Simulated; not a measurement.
C8H8 (SMILES C=c1ccc(=C)cc1): geometry of the low-spin state from B3LYP-D3(BJ)/def2-TZVP.
(charge 0, multiplicity 1):
```xyz
16

C     -2.7493    -0.1070     0.4519
C     -1.4203    -0.0553     0.2334
C     -0.5042    -1.0132     0.8342
C      0.8195    -0.9617     0.6166
C      1.4203     0.0553    -0.2334
C      2.7493     0.1070    -0.4519
C      0.5042     1.0132    -0.8342
C     -0.8195     0.9617    -0.6166
H     -3.1864    -0.8671     1.0857
H     -3.4222     0.6100     0.0005
H     -0.9256    -1.7812     1.4718
H      1.4794    -1.6876     1.0765
H      3.1864     0.8671    -1.0857
H      3.4222    -0.6100    -0.0005
H      0.9256     1.7812    -1.4718
H     -1.4794     1.6876    -1.0765
```
The high-spin state stands at its own minimum; R- takes a restricted low-spin state.

Programs: an electronic-structure code with Gaussian orbitals. Each number belongs to the level named beside it.

The gap E(multiplicity 1) − E(multiplicity 3) (kcal/mol) and the share of exact exchange:

```csv
functional,exact exchange (%),value
R-PBE/def2-TZVPP,0,-33.32
R-PBE0/def2-TZVPP,25,-30.01
R-B3LYP/def2-TZVPP,20,-32.60
R-BHLYP/def2-TZVPP,50,-28.91
R-r2SCAN/def2-TZVPP,0,-27.13
```

**Question.** Take the value as linear in the share of exact exchange along PBE and PBE0. Give the slope, say whether the sign turns, and set the other functionals against that line.

**Answer.** 
Slope: (-30.01 − (-33.32))/2.5 = 1.32 kcal/mol for each 10 %. The line keeps its sign from 0 to 100 %. At 50 % it gives -26.7 kcal/mol. From B3LYP to BHLYP the slope is (-28.91 − (-32.60))/3 = 1.23 for each 10 %. BHLYP, at 50 %, lies -2.2 from the PBE line. B3LYP, at 20 %, lies -1.9 from the PBE line. r2SCAN, with none, stands 6.2 from PBE.
